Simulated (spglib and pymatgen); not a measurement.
Simulated powder pattern, Cu Kα, λ = 1.54184 Å (kinematic, ideal powder, no thermal factors, no anomalous dispersion; the 14 strongest lines at most, above 1 %, up to 2θ = 90°):

```tsv
2θ (°)	I/Imax (%)
15.23	13
18.26	19
23.53	8.9
28.15	100
30.73	13
33.52	18
39.06	7.2
46.11	31
48.13	13
53.06	16
56.69	26
58.20	11
74.43	12
88.39	7.3
```

Pick the candidate that matches the pattern.
A) Ba2EuMoO6, Fm-3m (No. 225), a = b = c = 8.5432 Å, α = β = γ = 90.00°
B) NaEr(MoO4)2, I-4 (No. 82), a = b = 5.2280 Å, c = 11.3513 Å, α = β = γ = 90.00°
C) Na3Mo(OF)3, R3, hexagonal axes (No. 146), a = b = 5.5669 Å, c = 14.5062 Å, α = β = 90.00°, γ = 120.00°
D) NaEu(MoO4)2, I-4 (No. 82), a = b = 5.3470 Å, c = 11.6389 Å, α = β = γ = 90.00°

D, NaEu(MoO4)2, I-4 (No. 82), a = b = 5.3470 Å, c = 11.6389 Å, α = β = γ = 90.00°

Other candidates: NaEr(MoO4)2, DFT-relaxed, Materials Project mp-1221047; Na3Mo(OF)3, DFT-relaxed, Materials Project mp-18753; Ba2EuMoO6, DFT-relaxed, Materials Project mp-1205758.

Structure: Materials Project mp-1210114, relaxed with DFT. Analysis: spglib and pymatgen, 0.01 Å.
